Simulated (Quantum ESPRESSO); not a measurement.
**Band energies of YHSe**

```xyz
3
Lattice="3.7946 0.0000 0.0000 -1.8973 3.2862 0.0000 0.0000 0.0000 3.8516" Properties=species:S:1:pos:R:3 pbc="T T T"
H      0.0000     2.1908     0.0000
Se     1.8973     1.0954     1.9258
Y      0.0000     0.0000     0.0000
```

PBE (stringent potentials; Quantum ESPRESSO, PseudoDojo norm-conserving, 104 Ry, without SOC); path ΓMKΓALHA,LM,KH; energies in eV from the valence-band maximum.

```csv
k (1/Å),point,band 14,band 15,band 16,band 17,band 18,band 19,band 20,band 21
0.00,Γ,-13.29,-3.59,-1.61,-1.56,-1.56,1.50,4.02,4.02
0.53,,-12.72,-4.64,-2.09,-1.99,-1.45,2.18,3.77,4.23
0.96,M,-12.28,-5.38,-2.37,-2.17,-1.43,2.86,3.51,4.58
1.18,,-12.24,-5.20,-2.82,-2.36,-1.07,2.66,2.84,4.32
1.51,K,-12.16,-4.56,-4.02,-2.35,-0.72,2.21,2.95,3.25
1.84,,-12.35,-4.91,-2.97,-2.29,-1.01,2.25,2.73,4.49
2.50,,-13.26,-3.63,-1.67,-1.64,-1.56,1.72,3.82,4.02
2.61,Γ,-13.29,-3.59,-1.61,-1.56,-1.56,1.50,4.02,4.02
3.12,,-12.68,-5.67,-1.27,-1.27,-0.34,2.14,2.14,3.16
3.43,A,-12.36,-6.37,-1.13,-1.13,0.00,1.89,1.89,3.86
3.75,,-12.34,-5.89,-1.92,-1.52,-1.34,2.39,3.41,3.48
4.28,,-12.28,-4.09,-3.63,-3.10,-2.32,3.80,4.85,5.17
4.38,L,-12.27,-3.98,-3.69,-3.17,-2.35,3.83,5.08,5.23
4.94,H,-12.24,-4.06,-3.64,-3.09,-2.48,4.25,4.60,5.46
5.49,,-12.31,-5.05,-2.89,-2.37,-2.01,3.31,3.72,4.49
6.04,A,-12.36,-6.37,-1.13,-1.13,0.00,1.89,1.89,3.86
6.04,L,-12.27,-3.98,-3.69,-3.17,-2.35,3.83,5.08,5.23
6.55,,-12.28,-5.13,-2.83,-2.23,-1.76,3.15,3.82,4.12
6.86,M,-12.28,-5.38,-2.37,-2.17,-1.43,2.86,3.51,4.58
6.86,K,-12.16,-4.56,-4.02,-2.35,-0.72,2.21,2.95,3.25
7.06,,-12.17,-4.52,-3.83,-2.60,-1.23,2.91,3.38,3.41
7.67,H,-12.24,-4.06,-3.64,-3.09,-2.48,4.25,4.60,5.46
```

The PBE gap is indirect, 1.50 eV, from A to Γ; the smallest direct gap is 1.89 eV.

Spin-orbit splittings are left out.

Geometry relaxed with PBEsol.

The structure is a Materials Project entry; no match was found in the copy of COD used, and its stability was not checked.
